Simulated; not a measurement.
Spin states of [Al(Me)(OSiH3)2]+, started from a rough parent molecule geometry. Each multiplicity (2, 4) was relaxed separately from this start (or a copy with other small noise):

```xyz
15

Al     0.2564     0.3501     0.3161
C      1.0249     1.7060     1.5541
H      1.7395     1.2839     2.2659
H      0.2792     2.3131     2.0168
H      1.6543     2.4360     0.9383
O     -0.8839     0.8154    -0.8258
Si    -1.9766     1.2050    -1.9856
H     -3.2957     0.8986    -1.4697
H     -1.6407     0.4786    -3.1782
H     -1.8119     2.6630    -2.2056
O      0.6503    -1.2941     0.4464
Si     0.9045    -2.8862     0.5116
H     -0.2851    -3.5883     0.9052
H      1.9799    -3.0500     1.5206
H      1.4048    -3.3311    -0.8101
```

Charge 1. Energies are electronic, without zero-point terms. Only these multiplicities were tried. The multiplicity alone is fixed; the spatial state is the one that the search reached.

Results with PBE0/def2-TZVP (unrestricted):

```json
[
 {"state": "doublet", "ΔE (kcal/mol)": "0.0", "<S²>": "0.76", "point group": "C1", "bonding": "same bonds, planar with angles of 106°, 106° and 148°", "Hessian": "minimum"},
 {"state": "quartet", "ΔE (kcal/mol)": "86.3", "<S²>": "3.76", "point group": "Cs", "bonding": "complex of AlH6O2Si2 + CH3 (closest contact Al···C 2.6 Å, total charge +1)", "Hessian": "minimum"}
]
```

- doublet: distances Al1–C2 2.224 Å, Al1–O6 1.629 Å, Al1–O11 1.629 Å; angles at Al1 106, 106, 148°.
- quartet: distances Al1–O6 1.732 Å, Al1–O11 1.731 Å; angles at Al1 98°.

quartet: Which piece holds the charge and spin is not read from the run.
